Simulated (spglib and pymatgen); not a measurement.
Space group P-6m2 (No. 187); a = 2.4670 Å, b = 2.4670 Å, c = 8.0637 Å, α = 90.00°, β = 90.00°, γ = 120.00°

```
atom  site  symmetry       x       y       z
----  ----  --------  ------  ------  ------
Co      1b      -6m2  0.0000  0.0000  0.5000
Co      2i       3m.  0.6667  0.3333  0.2510
Ni      1a      -6m2  0.0000  0.0000  0.0000
```

All Ni atoms are moved by 0.15 Å along [111], the rest is kept.

Problem. What space group results, and how do the sites split?

Solution. Triclinic, point group 1 (order 1, from 12), Pearson symbol aP4. Sites in one of the equivalent settings:

Space group P1 (No. 1); a = 2.4670 Å, b = 2.4670 Å, c = 8.0637 Å, α = 90.00°, β = 90.00°, γ = 120.00°

| atom | site | symmetry | x | y | z |
|---|---|---|---|---|---|
| Co | 1a | 1 | 0.0000 | 0.0000 | 0.5000 |
| Co | 1a | 1 | 0.6667 | 0.3333 | 0.2510 |
| Co | 1a | 1 | 0.6667 | 0.3333 | 0.7490 |
| Ni | 1a | 1 | 0.0178 | 0.0178 | 0.0178 |

Coordinates from mp-1226559 of the Materials Project (computed, not measured). (spglib and pymatgen; tolerance 0.01 Å.)
